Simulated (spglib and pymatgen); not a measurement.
Space group Pm-3m (No. 221); a = 4.2231 Å, b = 4.2231 Å, c = 4.2231 Å, α = 90.00°, β = 90.00°, γ = 90.00°

```json
[
 {"atom": "Eu", "site": "1a", "symmetry": "m-3m", "x": "0.0000", "y": "0.0000", "z": "0.0000"},
 {"atom": "Rh", "site": "3c", "symmetry": "4/mm.m", "x": "0.0000", "y": "0.5000", "z": "0.5000"},
 {"atom": "C", "site": "1b", "symmetry": "m-3m", "x": "0.5000", "y": "0.5000", "z": "0.5000"}
]
```

In a 2×2×2 supercell of the conventional cell, repeated periodically, the Eu atom at (0.0000, 0.0000, 0.0000) of the first cell is replaced by Sc; no atom relaxes.

Which space group has the crystal after this change?

Cubic, point group m-3m (order 48, from 48), Pearson symbol cP40. Geometry alone; nothing is said of energy. Sites in one of the equivalent settings:

Space group Pm-3m (No. 221); a = b = c = 8.4461 Å, α = β = γ = 90.00°

```tsv
atom	site	symmetry	x	y	z
Sc	1a	m-3m	0.0000	0.0000	0.0000
Eu	3d	4/mm.m	0.0000	0.0000	0.5000
Eu	3c	4/mm.m	0.0000	0.5000	0.5000
Eu	1b	m-3m	0.5000	0.5000	0.5000
Rh	12i	m.m2	0.0000	0.2500	0.2500
Rh	12j	m.m2	0.2500	0.2500	0.5000
C	8g	.3m	0.2500	0.2500	0.2500
```

Structure: Materials Project mp-21076, relaxed with DFT. (spglib and pymatgen; tolerance 0.01 Å.)
